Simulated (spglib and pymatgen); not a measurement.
# LuGaNi in Pnma

Space group Pnma (No. 62); a = 6.6412 Å, b = 4.2009 Å, c = 7.1818 Å, α = β = γ = 90.00°

```json
[
 {"atom": "Lu", "site": "4c", "symmetry": ".m.", "x": "0.0159", "y": "0.2500", "z": "0.8033"},
 {"atom": "Ga", "site": "4c", "symmetry": ".m.", "x": "0.1779", "y": "0.2500", "z": "0.4225"},
 {"atom": "Ni", "site": "4c", "symmetry": ".m.", "x": "0.2883", "y": "0.2500", "z": "0.0959"}
]
```

The cell is strained by +2 % along [111]; perpendicular directions and fractional coordinates are kept.

Q: Give the symmetry of the changed crystal and its independent sites.

A: Triclinic, point group -1 (order 2, from 8), Pearson symbol aP12. (No energy is implied.) Sites in one of the equivalent settings:

Space group P-1 (No. 2); a = 4.214 Å, b = 6.693 Å, c = 7.247 Å, α = 89.04°, β = 89.39°, γ = 89.44°

| atom | site | symmetry | x | y | z |
|---|---|---|---|---|---|
| Lu | 2i | 1 | 0.2500 | 0.0159 | 0.8033 |
| Lu | 2i | 1 | 0.2500 | 0.5159 | 0.6967 |
| Ga | 2i | 1 | 0.2500 | 0.1779 | 0.4225 |
| Ga | 2i | 1 | 0.2500 | 0.6779 | 0.0775 |
| Ni | 2i | 1 | 0.2500 | 0.7883 | 0.4041 |
| Ni | 2i | 1 | 0.2500 | 0.2883 | 0.0959 |

The structure is the DFT-relaxed one (GGA, GGA+U or r2SCAN) of Materials Project entry mp-1102758. Analysis: spglib and pymatgen, 0.01 Å.
